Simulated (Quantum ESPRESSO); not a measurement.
# Quadrupole interaction in Cs2TlGaCl6

```
CELL_PARAMETERS angstrom
      0.00000     5.48267     5.48267
      5.48267     0.00000     5.48267
      5.48267     5.48267     0.00000
ATOMIC_POSITIONS crystal
  Cs 0.75000 0.75000 0.75000
  Cs 0.25000 0.25000 0.25000
  Tl 0.50000 0.50000 0.50000
  Ga 0.00000 0.00000 0.00000
  Cl 0.78048 0.21952 0.21952
  Cl 0.21952 0.78048 0.78048
  Cl 0.21952 0.78048 0.21952
  Cl 0.78048 0.21952 0.78048
  Cl 0.21952 0.21952 0.78048
  Cl 0.78048 0.78048 0.21952
```
The cell comes from the Materials Project (a computed structure). It is Cs2TlGaCl6 in Fm-3m; whether this form has been observed was not checked. Stability against distortions was not tested.

Principal values are ordered |Vxx| ≤ |Vyy| ≤ |Vzz|, η = (Vxx − Vyy)/Vzz, and C_Q = eQVzz/h is given by its size. Cores are frozen. Against all-electron runs on small test molecules, this scheme's |Vzz| missed by −3 to −9 % on Cl. Static lattice: thermal averaging is not included.

Quadrupole moments taken as inputs (sizes, barn, from the tables of PySCF and pymatgen): ¹³³Cs 0.00343, ⁶⁹Ga 0.171, ³⁵Cl 0.0817.

Task: What do the calculations give at each independent site (field gradients by PBE PAW (JTH datasets; density from pw.x of a modified build of Quantum ESPRESSO, gradients reconstructed from it by a script), 25 Ha, k-mesh 4×4×4 through Γ)?

Result: 
```tsv
site	site symmetry	Vzz (a.u.)	η_Q	∣C_Q∣ (MHz)
Cs (atoms 1, 2)	-43m	0	–	0 (¹³³Cs)
Tl (atom 3)	m-3m	0	–	–
Ga (atom 4)	m-3m	0	–	0 (⁶⁹Ga)
Cl (atoms 5, 6, 7, 8, 9, 10)	4mm	1.499	0.00	28.8 (³⁵Cl)
```
